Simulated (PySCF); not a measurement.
Gas-phase reaction: Al(OH)₃ + Al₂O → 3 AlOH + O

Computed with PySCF and rigid-rotor harmonic-oscillator thermochemistry at 1 bar. † marks an energy on the PBE0/def2-TZVP geometry and frequencies; other levels use their own. CCSD(T) freezes the core. Open shells (unrestricted): O (multiplicity 3); the rest are closed-shell singlets. Spin-orbit splitting is ignored; it lowers the true energy and changes the entropy of O. B3LYP is the form with VWN-RPA correlation. Al(OH)₃: computed as isolated molecules; such fragments, hydroxides, amides, oligomers or adducts are transient or little studied in the gas. CCSD(T) isn't extrapolated to the basis-set limit.

```json
[
 {"level": "B3LYP/def2-TZVP†", "ΔH°(298 K), kJ": "(withheld)"},
 {"level": "BLYP/def2-TZVP†", "ΔH°(298 K), kJ": "804"},
 {"level": "CCSD(T)/def2-TZVPP†", "ΔH°(298 K), kJ": "824"},
 {"level": "PBE/def2-TZVP†", "ΔH°(298 K), kJ": "832"},
 {"level": "PBE0/def2-TZVP", "ΔH°(298 K), kJ": "(withheld)"}
]
```

Task: Complete the blanks.

Result: 
- B3LYP/def2-TZVP†, ΔH°(298 K), kJ: 807
- PBE0/def2-TZVP, ΔH°(298 K), kJ: 815
